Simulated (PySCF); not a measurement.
A run for PySCF: D3(BJ) and D4 dispersion corrections on CH2BNO2 (SMILES O=C=NBO), a point of a torsion scan.

```python
from pyscf import gto
from pyscf.dispersion import dftd3, dftd4

mol = gto.M(
    atom='''
    O     2.90183753    0.13127426   -0.65842661
    C     1.80739436   -0.06682546   -0.34140322
    N     0.69485508   -0.32015984   -0.01989256
    B    -0.67472670   -0.36170192    0.35206119
    O    -1.53320097    0.59194041    0.00571277
    H    -1.09143280   -1.35247591    0.81196462
    H    -1.20969158    1.48445624   -0.11808937
    ''',
    basis='def2-svp',
    charge=0, spin=0, verbose=0, max_memory=1800)
d3, d4 = {}, {}
for xc in ['hf', 'pbe', 'blyp', 'revpbe', 'tpss', 'r2scan', 'b3lyp', 'pbe0', 'bhlyp', 'camb3lyp', 'b2plyp']:
    d3[xc] = float(dftd3.DFTD3Dispersion(mol, xc=xc, version='d3bj', atm=False).get_dispersion()['energy'])
    print(f'D3(BJ) {xc:10s} {d3[xc]:14.8f} Eh')
for xc in ['hf', 'pbe', 'blyp', 'revpbe', 'tpss', 'r2scan', 'b3lyp', 'pbe0', 'bhlyp', 'camb3lyp', 'b2plyp']:
    d4[xc] = float(dftd4.DFTD4Dispersion(mol, xc={'camb3lyp': 'cam-b3lyp'}.get(xc, xc), atm=True).get_dispersion()['energy'])
    print(f'D4     {xc:10s} {d4[xc]:14.8f} Eh')
```

Output:

```
D3(BJ) hf            -0.03446071 Eh
D3(BJ) pbe           -0.00393535 Eh
D3(BJ) blyp          -0.00835147 Eh
D3(BJ) revpbe        -0.01020048 Eh
D3(BJ) tpss          -0.00492044 Eh
D3(BJ) r2scan        -0.00107760 Eh
D3(BJ) b3lyp         -0.00679506 Eh
D3(BJ) pbe0          -0.00335562 Eh
D3(BJ) bhlyp         -0.00524076 Eh
D3(BJ) camb3lyp      -0.00296760 Eh
D3(BJ) b2plyp        -0.00309231 Eh
D4     hf            -0.01510431 Eh
D4     pbe           -0.00388158 Eh
D4     blyp          -0.00877403 Eh
D4     revpbe        -0.01348359 Eh
D4     tpss          -0.00526104 Eh
D4     r2scan        -0.00096889 Eh
D4     b3lyp         -0.00622290 Eh
D4     pbe0          -0.00323996 Eh
D4     bhlyp         -0.00434618 Eh
D4     camb3lyp      -0.00323471 Eh
D4     b2plyp        -0.00270532 Eh
```

The run finished.

Cost: very roughly 0.020 core-seconds.
